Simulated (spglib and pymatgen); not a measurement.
**NdCuSe2 structure problem**

Space group P2₁/c (No. 14); a = 6.7264 Å, b = 7.4840 Å, c = 7.1946 Å, α = γ = 90.00°, β = 96.69°

```
atom  site  symmetry       x       y       z
----  ----  --------  ------  ------  ------
Nd      4e         1  0.6918  0.4526  0.2990
Cu      4e         1  0.0675  0.3408  0.0485
Se      4e         1  0.4158  0.2758  0.0018
Se      4e         1  0.0958  0.6120  0.2773
```

**Question.** List the strongest reflections for Cu Kα radiation (λ = 1.54184 Å).

**Answer.** Simulated powder pattern, Cu Kα, λ = 1.54184 Å (kinematic, ideal powder, no thermal factors, no anomalous dispersion; the 30 strongest lines at most, above 1 %, up to 2θ = 90°):

```json
[
 {"2θ (°)": "20.83", "d (Å)": "4.265", "I/Imax (%)": "18", "hkl": "(-1 1 1)"},
 {"2θ (°)": "22.62", "d (Å)": "3.931", "I/Imax (%)": "60", "hkl": "(111)"},
 {"2θ (°)": "29.43", "d (Å)": "3.035", "I/Imax (%)": "52", "hkl": "(-1 2 1)"},
 {"2θ (°)": "29.47", "d (Å)": "3.031", "I/Imax (%)": "11", "hkl": "(-1 1 2)"},
 {"2θ (°)": "29.70", "d (Å)": "3.008", "I/Imax (%)": "17", "hkl": "(102)"},
 {"2θ (°)": "30.62", "d (Å)": "2.920", "I/Imax (%)": "100", "hkl": "(-2 1 1)"},
 {"2θ (°)": "32.07", "d (Å)": "2.791", "I/Imax (%)": "59", "hkl": "(112)"},
 {"2θ (°)": "33.14", "d (Å)": "2.704", "I/Imax (%)": "17", "hkl": "(211)"},
 {"2θ (°)": "34.71", "d (Å)": "2.584", "I/Imax (%)": "71", "hkl": "(022)"},
 {"2θ (°)": "36.04", "d (Å)": "2.492", "I/Imax (%)": "29", "hkl": "(220)"},
 {"2θ (°)": "36.20", "d (Å)": "2.481", "I/Imax (%)": "22", "hkl": "(-1 2 2)"},
 {"2θ (°)": "37.17", "d (Å)": "2.419", "I/Imax (%)": "11", "hkl": "(-2 2 1)"},
 {"2θ (°)": "38.21", "d (Å)": "2.355", "I/Imax (%)": "19", "hkl": "(031)"},
 {"2θ (°)": "38.52", "d (Å)": "2.337", "I/Imax (%)": "38", "hkl": "(130)"},
 {"2θ (°)": "39.00", "d (Å)": "2.310", "I/Imax (%)": "21", "hkl": "(202)"},
 {"2θ (°)": "39.71", "d (Å)": "2.270", "I/Imax (%)": "35", "hkl": "(013)"},
 {"2θ (°)": "40.10", "d (Å)": "2.248", "I/Imax (%)": "17", "hkl": "(-1 3 1)"},
 {"2θ (°)": "41.12", "d (Å)": "2.195", "I/Imax (%)": "10", "hkl": "(131)"},
 {"2θ (°)": "45.70", "d (Å)": "1.985", "I/Imax (%)": "18", "hkl": "(311)"},
 {"2θ (°)": "45.77", "d (Å)": "1.982", "I/Imax (%)": "13", "hkl": "(-2 1 3)"},
 {"2θ (°)": "45.86", "d (Å)": "1.979", "I/Imax (%)": "22", "hkl": "(-1 2 3)"},
 {"2θ (°)": "47.10", "d (Å)": "1.930", "I/Imax (%)": "20", "hkl": "(-3 1 2)"},
 {"2θ (°)": "47.34", "d (Å)": "1.920", "I/Imax (%)": "13", "hkl": "(132)"},
 {"2θ (°)": "50.60", "d (Å)": "1.804", "I/Imax (%)": "17", "hkl": "(321)"},
 {"2θ (°)": "50.67", "d (Å)": "1.802", "I/Imax (%)": "21", "hkl": "(140)+(-2 2 3)"},
 {"2θ (°)": "51.13", "d (Å)": "1.786", "I/Imax (%)": "12", "hkl": "(004)"},
 {"2θ (°)": "51.90", "d (Å)": "1.762", "I/Imax (%)": "11", "hkl": "(-3 2 2)"},
 {"2θ (°)": "55.43", "d (Å)": "1.658", "I/Imax (%)": "12", "hkl": "(-2 0 4)+(042)"},
 {"2θ (°)": "65.49", "d (Å)": "1.425", "I/Imax (%)": "13", "hkl": "(-3 4 1)"},
 {"2θ (°)": "70.36", "d (Å)": "1.338", "I/Imax (%)": "10", "hkl": "(-4 3 2)"}
]
```

Structure: Materials Project mp-3739, relaxed with DFT. Analysis: spglib and pymatgen, 0.01 Å.
